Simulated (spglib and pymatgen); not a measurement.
# K2MoO4 structure problem

Space group C2/m (No. 12); a = 12.339 Å, b = 6.038 Å, c = 7.507 Å, α = γ = 90.00°, β = 115.59°

```tsv
atom	site	symmetry	x	y	z
K	4i	m	0.0093	0.5000	0.2346
K	4i	m	0.1552	0.0000	0.7489
Mo	4i	m	0.1757	0.0000	0.2260
O	8j	1	0.1424	0.2387	0.0754
O	4i	m	0.0879	0.0000	0.3605
O	4i	m	0.3321	0.0000	0.3821
```

Task: With the formal charges K +1, Mo +6, O -2, give the electrostatic site potentials and the Ewald energy per formula unit.

Result: Ewald energy -290.15 eV per K2MoO4 (-27996 kJ/mol). Potentials: K (4i at 0.009, 0.500, 0.235) -12.59 V, K (4i at 0.155, 0.000, 0.749) -11.49 V, Mo (4i) -57.37 V, O (8j) 26.58 V, O (4i at 0.088, 0.000, 0.360) 26.55 V, O (4i at 0.332, 0.000, 0.382) 26.29 V (zero of potential: the cell average). This is the point-charge term alone, without repulsion, polarisation or covalency.

The structure is the DFT-relaxed one (GGA, GGA+U or r2SCAN) of Materials Project entry mp-18914. (spglib and pymatgen; tolerance 0.01 Å.)
